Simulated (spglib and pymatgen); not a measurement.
## IrRh3 structure problem

Space group Pm-3m (No. 221); a = b = c = 3.8171 Å, α = β = γ = 90.00°

```
atom  site  symmetry       x       y       z
----  ----  --------  ------  ------  ------
Ir      1a      m-3m  0.0000  0.0000  0.0000
Rh      3c    4/mm.m  0.0000  0.5000  0.5000
```

### Question
Which reflections appear in the electron diffraction pattern down [001]?

### Answer
one of each Friedel pair, out to 0.74 1/Å (kinematic intensities, thin crystal, no double diffraction; above 0.5 % of the strongest):

| hkl | g (1/Å) | d (Å) | I (%) |
|---|---|---|---|
| 100 | 0.262 | 3.817 | 1.3 |
| 010 | 0.262 | 3.817 | 1.3 |
| 110 | 0.370 | 2.699 | 0.9 |
| 1 -1 0 | 0.370 | 2.699 | 0.9 |
| 200 | 0.524 | 1.909 | 100 |
| 020 | 0.524 | 1.909 | 100 |
| 210 | 0.586 | 1.707 | 0.5 |
| 2 -1 0 | 0.586 | 1.707 | 0.5 |
| 120 | 0.586 | 1.707 | 0.5 |
| 1 -2 0 | 0.586 | 1.707 | 0.5 |
| 220 | 0.741 | 1.350 | 51 |
| 2 -2 0 | 0.741 | 1.350 | 51 |

Coordinates from mp-1184768 of the Materials Project (computed, not measured). Analysis: spglib and pymatgen, 0.01 Å.
